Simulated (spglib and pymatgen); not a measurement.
# TaAsO5: one structure

Space group Pnma (No. 62); a = 11.681 Å, b = 5.520 Å, c = 6.881 Å, α = β = γ = 90.00°

| atom | site | symmetry | x | y | z |
|---|---|---|---|---|---|
| Ta | 4c | .m. | 0.0588 | 0.2500 | 0.1609 |
| As | 4c | .m. | 0.1541 | 0.7500 | 0.4723 |
| O | 4c | .m. | 0.2045 | 0.2500 | 0.0172 |
| O | 8d | 1 | 0.1226 | 0.0015 | 0.3483 |
| O | 4c | .m. | 0.4136 | 0.2500 | 0.1878 |
| O | 4a | -1 | 0.0000 | 0.0000 | 0.0000 |

Primitive lattice vectors (Å):
```
11.6811   0.0000   0.0000
 0.0000   5.5199   0.0000
 0.0000   0.0000   6.8814
```

**Question.** Give the reciprocal lattice vectors (with 2π) and the volume of the Brillouin zone.

**Answer.** rows in 1/Å:
```
0.5379  0.0000  0.0000
0.0000  1.1383  0.0000
0.0000  0.0000  0.9131
```

Zone volume 0.5590 Å⁻³.

**Question.** Reduce the Γ-centred 2×4×4 Monkhorst–Pack mesh by symmetry and time reversal: how many points are left?

**Answer.** 18 of 32.

The structure is the DFT-relaxed one (GGA, GGA+U or r2SCAN) of Materials Project entry mp-1208608. (spglib and pymatgen; tolerance 0.01 Å.)
